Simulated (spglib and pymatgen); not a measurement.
**Nb4O5 in P4₂/nmc**

Space group P4₂/nmc, origin choice 1 (No. 137); a = 6.7156 Å, b = 6.7156 Å, c = 4.8418 Å, α = 90.00°, β = 90.00°, γ = 90.00°

```
atom  site  symmetry       x       y       z
----  ----  --------  ------  ------  ------
Nb      8g       .m.  0.0000  0.2961  0.2957
O       8f       ..2  0.2136  0.2136  0.0000
O       2b      -4m2  0.0000  0.0000  0.5000
```

Question: Generate every atomic position in the conventional cell.

Answer: 18 atoms, in fractional coordinates:

```csv
atom,x,y,z
Nb,0.0000,0.2961,0.2957
Nb,0.0000,0.7039,0.2957
Nb,0.2039,0.5000,0.7957
Nb,0.2961,0.0000,0.7043
Nb,0.5000,0.2039,0.2043
Nb,0.5000,0.7961,0.2043
Nb,0.7039,0.0000,0.7043
Nb,0.7961,0.5000,0.7957
O,0.2136,0.2136,0.0000
O,0.2136,0.7864,0.0000
O,0.2864,0.2864,0.5000
O,0.2864,0.7136,0.5000
O,0.7136,0.2864,0.5000
O,0.7136,0.7136,0.5000
O,0.7864,0.2136,0.0000
O,0.7864,0.7864,0.0000
O,0.0000,0.0000,0.5000
O,0.5000,0.5000,0.0000
```

The structure is the DFT-relaxed one (GGA, GGA+U or r2SCAN) of Materials Project entry mp-28212. Worked out with spglib and pymatgen to 0.01 Å.
